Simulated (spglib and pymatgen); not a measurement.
Y₆InCo₂ in Immm

Space group Immm (No. 71); a = 9.5539 Å, b = 9.7192 Å, c = 10.0116 Å, α = β = γ = 90.00°

| atom | site | symmetry | x | y | z |
|---|---|---|---|---|---|
| Y | 8l | m.. | 0.0000 | 0.2875 | 0.2281 |
| Y | 8n | ..m | 0.2896 | 0.3147 | 0.0000 |
| Y | 8m | .m. | 0.2008 | 0.0000 | 0.1825 |
| In | 2b | mmm | 0.5000 | 0.0000 | 0.0000 |
| In | 2d | mmm | 0.0000 | 0.5000 | 0.0000 |
| Co | 4g | m2m | 0.0000 | 0.1152 | 0.0000 |
| Co | 4i | mm2 | 0.0000 | 0.0000 | 0.3920 |

**Question.** Expand the sites to the full conventional cell.

**Answer.** 36 atoms, in fractional coordinates:

| atom | x | y | z |
|---|---|---|---|
| Y | 0.0000 | 0.2875 | 0.2281 |
| Y | 0.0000 | 0.2875 | 0.7719 |
| Y | 0.0000 | 0.7125 | 0.2281 |
| Y | 0.0000 | 0.7125 | 0.7719 |
| Y | 0.5000 | 0.2125 | 0.2719 |
| Y | 0.5000 | 0.2125 | 0.7281 |
| Y | 0.5000 | 0.7875 | 0.2719 |
| Y | 0.5000 | 0.7875 | 0.7281 |
| Y | 0.2104 | 0.1853 | 0.5000 |
| Y | 0.2104 | 0.8147 | 0.5000 |
| Y | 0.2896 | 0.3147 | 0.0000 |
| Y | 0.2896 | 0.6853 | 0.0000 |
| Y | 0.7104 | 0.3147 | 0.0000 |
| Y | 0.7104 | 0.6853 | 0.0000 |
| Y | 0.7896 | 0.1853 | 0.5000 |
| Y | 0.7896 | 0.8147 | 0.5000 |
| Y | 0.2008 | 0.0000 | 0.1825 |
| Y | 0.2008 | 0.0000 | 0.8175 |
| Y | 0.2992 | 0.5000 | 0.3175 |
| Y | 0.2992 | 0.5000 | 0.6825 |
| Y | 0.7008 | 0.5000 | 0.3175 |
| Y | 0.7008 | 0.5000 | 0.6825 |
| Y | 0.7992 | 0.0000 | 0.1825 |
| Y | 0.7992 | 0.0000 | 0.8175 |
| In | 0.0000 | 0.5000 | 0.5000 |
| In | 0.5000 | 0.0000 | 0.0000 |
| In | 0.0000 | 0.5000 | 0.0000 |
| In | 0.5000 | 0.0000 | 0.5000 |
| Co | 0.0000 | 0.1152 | 0.0000 |
| Co | 0.0000 | 0.8848 | 0.0000 |
| Co | 0.5000 | 0.3848 | 0.5000 |
| Co | 0.5000 | 0.6152 | 0.5000 |
| Co | 0.0000 | 0.0000 | 0.3920 |
| Co | 0.0000 | 0.0000 | 0.6080 |
| Co | 0.5000 | 0.5000 | 0.1080 |
| Co | 0.5000 | 0.5000 | 0.8920 |

Structure: Materials Project mp-1207941, relaxed with DFT. Worked out with spglib and pymatgen to 0.01 Å.
